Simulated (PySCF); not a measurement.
Gas-phase reaction: 2 GeI₄ + 2 GeH₃F → 4 GeI₂ + 3 H₂ + F₂

Energies from PySCF, thermal terms from the rigid-rotor harmonic-oscillator model, ideal gas at 1 bar. † marks an energy on the PBE0/def2-TZVP geometry and frequencies; other levels use their own. MP2 freezes the core. All species are closed-shell singlets. I: scalar-relativistic def2 core potential, no spin-orbit coupling. Ge: all electrons, no relativistic terms. MP2 isn't extrapolated to the basis-set limit; its ΔH°(298 K) is 936.4 kJ in def2-SVP and 971.1 kJ in def2-TZVPP. The harmonic model lacks anharmonicity and excited electronic states, which grow with temperature; levels with a mode under 35 cm⁻¹ are left out. Soft modes under 120 cm⁻¹ make the harmonic entropy rough for GeI₄, GeI₂.

ΔH° and ΔS° at 298 K: BLYP/def2-TZVP† 581 kJ, 567 J/K; HF/def2-TZVP† 904 kJ, 567 J/K; MP2/def2-TZVPP† 971 kJ, 567 J/K; PBE0/def2-TZVP 812 kJ, 567 J/K.

Q: With the heat capacities included, give log10 K (1 bar) at 500, 600, 800, 1800, 2000 K from BLYP/def2-TZVP†, HF/def2-TZVP†, MP2/def2-TZVPP†, PBE0/def2-TZVP.

A: 
```
T (K)  BLYP/def2-TZVP†  HF/def2-TZVP†  MP2/def2-TZVPP†  PBE0/def2-TZVP
-----  ---------------  -------------  ---------------  --------------
500              -30.9          -64.7            -71.7           -55.2
600              -20.8          -48.9            -54.8           -41.0
800               -8.1          -29.2            -33.6           -23.3
1800              12.3            3.0              1.0             5.6
2000              13.9            5.4              3.7             7.8
```
